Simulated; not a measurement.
Band structure of Li2MgZrO4 (P1, 8 atoms in the cell).

```yaml
crystal:
  lattice:
    - [-2.13118, 2.13118, 4.52144]
    - [2.13118, -2.13118, 4.52144]
    - [2.13118, 2.13118, -4.52144]
  atoms:
    - { symbol: Li, position: [0.51007, 0.49633, 0.00461] }
    - { symbol: Li, position: [0.73799, 0.24347, 0.48966] }
    - { symbol: Mg, position: [0.25383, 0.74174, 0.49903] }
    - { symbol: Zr, position: [0.99986, 0.99779, 0.00690] }
    - { symbol: O, position: [0.76415, 0.77397, 0.99969] }
    - { symbol: O, position: [0.22434, 0.22366, 0.99029] }
    - { symbol: O, position: [0.01402, 0.52385, 0.49907] }
    - { symbol: O, position: [0.49574, 0.99919, 0.51075] }
```

Method: LDA (PW92), PAW files made with PBE (plane waves).

Settings: kpoints.mp_grid.grid = 4 4 5; hamiltonian.xc = lda; hamiltonian.pseudopotentials = {kind: paw} (the program's default PAW files); scf.occupations.method = fermi_dirac; scf.occupations.width = 0.05 eV; kpoints.band_path.npoints = 8.

The starting cell comes from a database of computed structures (which also holds hypothetical and non-ambient phases and stackings), without a prior relaxation at this level. Its atoms were displaced at random from the sites of space group no. 119.

### Question
Predict the gap along the standard path and the places of the band edges.

### Answer
The gap along the path is 3.05 eV, from P to Γ; the smallest direct gap on it is 3.17 eV. Another conduction valley lies within 0.1 eV, so the order of the valleys is not sure.

Levels in eV from the top of the valence band on the path, bands 23 to 30:
```tsv
point	23	24	25	26	27	28	29	30
Γ	-1.21	-0.32	-0.31	-0.12	3.05	4.65	4.86	5.20
X	-0.86	-0.58	-0.53	-0.01	5.56	5.84	6.11	7.43
Y	-0.90	-0.66	-0.62	-0.16	5.37	5.54	5.77	7.38
S	-1.47	-1.07	-0.54	-0.49	4.24	4.75	5.24	6.83
Z	-1.12	-0.94	-0.64	-0.40	3.14	4.09	4.30	6.40
S1	-1.47	-1.07	-0.54	-0.49	4.24	4.75	5.24	6.83
N	-1.21	-1.01	-0.79	-0.26	4.41	4.93	5.37	7.07
P	-0.74	-0.50	-0.47	0.00	5.43	5.82	6.09	7.13
Y1	-0.90	-0.66	-0.63	-0.16	5.37	5.54	5.76	7.37
```

Keys are those of the program.
